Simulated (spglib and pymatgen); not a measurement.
Space group I4/mmm (No. 139); a = b = 5.392 Å, c = 17.310 Å, α = β = γ = 90.00°

| atom | site | symmetry | x | y | z |
|---|---|---|---|---|---|
| Cs | 4e | 4mm | 0.0000 | 0.0000 | 0.3565 |
| Ca | 2a | 4/mmm | 0.0000 | 0.0000 | 0.0000 |
| Cl | 4e | 4mm | 0.0000 | 0.0000 | 0.1577 |
| Cl | 4c | mmm. | 0.0000 | 0.5000 | 0.0000 |

All Ca atoms are moved by 0.15 Å along [111], the rest is kept.

### Question
Which space group has the crystal after this change?

### Answer
Monoclinic, point group m (order 2, from 16), Pearson symbol mS14. Sites in one of the equivalent settings:

Space group Cm (No. 8); a = 7.6249 Å, b = 7.6249 Å, c = 9.4576 Å, α = 90.00°, β = 113.77°, γ = 90.00°

```json
[
 {"atom": "Cs", "site": "2a", "symmetry": "m", "x": "0.3565", "y": "0.0000", "z": "0.7130"},
 {"atom": "Cs", "site": "2a", "symmetry": "m", "x": "0.1435", "y": "0.5000", "z": "0.2870"},
 {"atom": "Ca", "site": "2a", "symmetry": "m", "x": "0.0000", "y": "0.0000", "z": "0.0159"},
 {"atom": "Cl", "site": "2a", "symmetry": "m", "x": "0.1577", "y": "0.0000", "z": "0.3153"},
 {"atom": "Cl", "site": "2a", "symmetry": "m", "x": "0.3423", "y": "0.5000", "z": "0.6847"},
 {"atom": "Cl", "site": "4b", "symmetry": "1", "x": "0.2500", "y": "0.2500", "z": "0.0000"}
]
```

The structure is the DFT-relaxed one (GGA, GGA+U or r2SCAN) of Materials Project entry mp-1025185. Worked out with spglib and pymatgen to 0.01 Å.
